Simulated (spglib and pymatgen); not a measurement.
Input:

```
ZrGaRh
1.0
    7.26886     0.00000     0.00000
   -3.63443     6.29502     0.00000
    0.00000     0.00000     3.31923
Zr Ga Rh
3 3 3
Direct
  0.00000   0.39303   0.50000
  0.39303   0.00000   0.50000
  0.60697   0.60697   0.50000
  0.00000   0.72700   0.00000
  0.72700   0.00000   0.00000
  0.27300   0.27300   0.00000
  0.33333   0.66667   0.00000
  0.66667   0.33333   0.00000
  0.00000   0.00000   0.50000
```

**Question.** Reduce this cell to its standard setting and name the space group.

**Answer.** Hexagonal, point group -6m2, Pearson symbol hP9; the primitive cell holds 9 atoms. Sites, in one of the equivalent choices of origin:

Space group P-62m (No. 189); a = b = 7.269 Å, c = 3.319 Å, α = β = 90.00°, γ = 120.00°

```csv
atom,site,symmetry,x,y,z
Zr,3g,m2m,0.6070,0.6070,0.5000
Ga,3f,m2m,0.2730,0.2730,0.0000
Rh,2c,-6..,0.3333,0.6667,0.0000
Rh,1b,-62m,0.0000,0.0000,0.5000
```

Coordinates from mp-1078756 of the Materials Project (computed, not measured). (spglib and pymatgen; tolerance 0.01 Å.)
